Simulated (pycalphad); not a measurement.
CALPHAD calculation (pycalphad, COST 507 light-alloy database (1999)), 1 atm. The data set is of 1999 and partly superseded. Amounts are mole fractions of atoms. Kinetics are ignored, which matters at the lower temperatures.

### Question
Give the equilibrium state of Ta-54.1Ti (at.%) at 2177 °C.

### Answer
liquid, fraction 0.891, with 55.9 Ti at.%; bcc, fraction 0.109, with 39.4 Ti at.%.

### Question
Give the equilibrium state of Ta-54.1Ti (at.%) at 377 °C.

### Answer
```
T = 650.00 K, P = 101325 Pa, N = 1 mol of atoms
G = -27613 J/mol, H = 10743 J/mol, S = 59.01 J/(mol K)  (SER reference)
chemical potentials (J/mol): Ta -31657, Ti -24183
phase             fraction      x(Ta)      x(Ti)
BCC_A2              0.5278     0.8557     0.1443
HCP_A3              0.4722     0.0155     0.9845
```

BCC_A2 is bcc; HCP_A3 is hcp.
